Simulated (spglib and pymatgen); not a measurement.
HfBeSi: one structure

The cell below is in an arbitrary setting: basis, origin, orientation and order of atoms are not standard.

```cif
data_Be2Hf2Si2
_chemical_formula_sum 'Be2 Hf2 Si2'
_space_group_name_H-M_alt 'P 1'
_space_group_IT_number 1
_cell_length_a 7.10535
_cell_length_b 3.69337
_cell_length_c 8.00793
_cell_angle_alpha 103.333
_cell_angle_beta 27.465
_cell_angle_gamma 90.000
loop_
_space_group_symop_operation_xyz
  'x, y, z'
loop_
_atom_site_label
_atom_site_type_symbol
_atom_site_fract_x
_atom_site_fract_y
_atom_site_fract_z
_atom_site_occupancy
Be1 Be 0.34062 0.23303 0.84241 1
Be2 Be 0.17396 0.56637 0.50907 1
Hf1 Hf 0.25729 0.89970 0.17574 1
Hf2 Hf 0.75729 0.89970 0.17574 1
Si1 Si 0.84062 0.23303 0.84241 1
Si2 Si 0.67396 0.56637 0.50907 1
```

Question: What is the symmetry of this crystal? Give space group, standard cell and sites.

Answer: Hexagonal, point group 6/mmm, Pearson symbol hP6; the primitive cell holds 6 atoms. Sites, in one of the equivalent choices of origin:

Space group P6₃/mmc (No. 194); a = 3.693 Å, b = 3.693 Å, c = 7.105 Å, α = 90.00°, β = 90.00°, γ = 120.00°

```tsv
atom	site	symmetry	x	y	z
Hf	2a	-3m.	0.0000	0.0000	0.0000
Be	2c	-6m2	0.3333	0.6667	0.2500
Si	2d	-6m2	0.6667	0.3333	0.2500
```

Coordinates from mp-12571 of the Materials Project (computed, not measured). Analysis: spglib and pymatgen, 0.01 Å.
